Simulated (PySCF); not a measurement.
Gas-phase reaction: 2 BClF + H2 + 2 HCl → 2 BHCl2 + 2 HF

Method: PySCF energies plus ideal-gas RRHO corrections (1 bar). † marks an energy on the PBE0/def2-TZVP geometry and frequencies; other levels use their own. 6-31G* has spherical d functions here. Open shells (unrestricted): BClF (multiplicity 2); the rest are closed-shell singlets. B3LYP is the form with VWN-RPA correlation. The harmonic model lacks anharmonicity and excited electronic states, which grow with temperature; levels with a mode under 35 cm⁻¹ are left out.

ΔH° and ΔS° at 298 K: B3LYP/6-31G* -252 kJ, -150 J/K; B3LYP/def2-TZVP† -297 kJ, -150 J/K; BLYP/def2-TZVP† -279 kJ, -150 J/K; HF/def2-TZVP† -221 kJ, -150 J/K; PBE0/def2-TZVP -316 kJ, -150 J/K; r2SCAN/def2-TZVP† -285 kJ, -150 J/K.

With the heat capacities included, give log10 K (1 bar) at 500, 1400, 1600, 2000, 2500 K from B3LYP/6-31G*, B3LYP/def2-TZVP†, BLYP/def2-TZVP†, HF/def2-TZVP†, PBE0/def2-TZVP, r2SCAN/def2-TZVP†.


| T (K) | B3LYP/6-31G* | B3LYP/def2-TZVP† | BLYP/def2-TZVP† | HF/def2-TZVP† | PBE0/def2-TZVP | r2SCAN/def2-TZVP† |
|---|---|---|---|---|---|---|
| 500 | 18.5 | 23.1 | 21.3 | 15.2 | 25.1 | 21.9 |
| 1400 | 1.4 | 3.1 | 2.4 | 0.3 | 3.8 | 2.6 |
| 1600 | 0.2 | 1.7 | 1.1 | -0.8 | 2.3 | 1.3 |
| 2000 | -1.4 | -0.2 | -0.7 | -2.2 | 0.3 | -0.5 |
| 2500 | -2.7 | -1.7 | -2.1 | -3.3 | -1.3 | -2.0 |
